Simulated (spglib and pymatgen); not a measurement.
## La₄MgCo: one structure

Space group F-43m (No. 216); a = b = c = 14.1786 Å, α = β = γ = 90.00°

```tsv
atom	site	symmetry	x	y	z
La	24f	2.mm	0.0000	0.0000	0.1907
La	24g	2.mm	0.2500	0.2500	0.5623
La	16e	.3m	0.4066	0.4066	0.4066
Mg	16e	.3m	0.1721	0.1721	0.1721
Co	16e	.3m	0.6099	0.6099	0.6099
```

Which reflections appear in the electron diffraction pattern down [110]?

one of each Friedel pair, out to 0.35 1/Å (kinematic intensities, thin crystal, no double diffraction; above 0.5 % of the strongest):

```
hkl      g (1/Å)  d (Å)  I (%)
-------  -------  -----  -----
1 -1 1     0.122  8.186     12
1 -1 -1    0.122  8.186     12
002        0.141  7.089    6.8
2 -2 0     0.199  5.013    2.0
1 -1 3     0.234  4.275    0.6
1 -1 -3    0.234  4.275    0.6
2 -2 2     0.244  4.093    1.3
2 -2 -2    0.244  4.093    1.3
004        0.282  3.545     23
3 -3 1     0.307  3.253     50
3 -3 -1    0.307  3.253     50
2 -2 4     0.346  2.894     74
2 -2 -4    0.346  2.894     74
```

The structure is the DFT-relaxed one (GGA, GGA+U or r2SCAN) of Materials Project entry mp-569582. Analysis: spglib and pymatgen, 0.01 Å.
